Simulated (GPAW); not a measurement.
GPAW 25.7.0, DFT, PBE, plane waves, PAW datasets of gpaw-data 1.0.1: Rb2TlAgF6 (from the phase in space group 225, mp-1110598) (F6Rb2AgTl), 10 atoms. Basis and mesh were picked for this test and aren't claimed converged.

| Quantity | Result |
|---|---|
| cell | 6.52, 6.52, 6.52 Å; 60, 60, 60° |
| task | scf |
| mode.name | pw |
| mode.ecut | 500 eV |
| xc | PBE |
| k mesh | 4×4×4 |
| kpts.gamma | true |
| occupations.name | fermi-dirac |
| occupations.width | 0.02 eV |
| convergence.density (electrons an electron) | 1e-05 |
| maxiter | 150 |
| parallel.kpt | 2 |
| parallel.band | 1 |
| parallel.domain | 1 |
| parallel.sl_auto | false |
| parallel.augment_grids | true |
| eigensolver.name | dav (default) |
| eigensolver.niter | 2 (default) |
| mixer.method | separate (default) |
| convergence.eigenstates (eV² an electron) | 4e-08 (default) |
| convergence.energy (eV an electron) | 0.0005 (default) |
| k-points after symmetry | 8 |
| bands | 55 |
| electrons | 90 |
| plane waves | 4992 |
| coarse grid | 35*35*35 |
| symmetry operations | 48 |

One run each.

All on 2 ranks. Base settings, kept where nothing else is said: mixer.beta = 0.05 (default), mixer.nmaxold = 5 (default), mixer.weight = 50 (default), mixer.backend = pulay (default). The settings tried:
- mixer.beta = 0.1, mixer.nmaxold = 3, mixer.weight = 1
- mixer.beta = 0.2, mixer.backend = fft
- mixer.beta = 0.1
- mixer.beta = 0.4, mixer.nmaxold = 8, mixer.backend = broyden
- mixer.beta = 0.02, mixer.weight = 100
- mixer.beta = 0.3, mixer.nmaxold = 3, mixer.weight = 1
- mixer.nmaxold = 16, mixer.weight = 100
- mixer.backend = broyden
- mixer.backend = fft
- mixer.beta = 0.1, mixer.nmaxold = 10
- mixer.beta = 0.2, mixer.backend = broyden
- the base settings
- mixer.beta = 0.6, mixer.nmaxold = 8, mixer.weight = 1
- mixer.beta = 0.1, mixer.nmaxold = 1

Question: Which settings need the fewest SCF iterations, which the most, and do any fail to converge?

Answer: Fewest SCF iterations, with those close behind: mixer.beta = 0.6, mixer.nmaxold = 8, mixer.weight = 1 (11); mixer.beta = 0.4, mixer.nmaxold = 8, mixer.backend = broyden (12); mixer.beta = 0.3, mixer.nmaxold = 3, mixer.weight = 1 (13); mixer.beta = 0.2, mixer.backend = fft (14). Most among those that reach the base run's result: mixer.beta = 0.1, mixer.nmaxold = 1 (83). All converged.

```
setting                                                       SCF iterations        end
------------------------------------------------------------  --------------  ---------
mixer.beta = 0.6, mixer.nmaxold = 8, mixer.weight = 1                     11  converged
mixer.beta = 0.4, mixer.nmaxold = 8, mixer.backend = broyden              12  converged
mixer.beta = 0.3, mixer.nmaxold = 3, mixer.weight = 1                     13  converged
mixer.beta = 0.2, mixer.backend = fft                                     14  converged
mixer.beta = 0.1                                                          16  converged
mixer.beta = 0.1, mixer.nmaxold = 10                                      16  converged
mixer.beta = 0.2, mixer.backend = broyden                                 18  converged
mixer.nmaxold = 16, mixer.weight = 100                                    18  converged
the base settings                                                         21  converged
mixer.beta = 0.1, mixer.nmaxold = 3, mixer.weight = 1                     21  converged
mixer.backend = fft                                                       22  converged
mixer.backend = broyden                                                   28  converged
mixer.beta = 0.02, mixer.weight = 100                                     32  converged
mixer.beta = 0.1, mixer.nmaxold = 1                                       83  converged
```
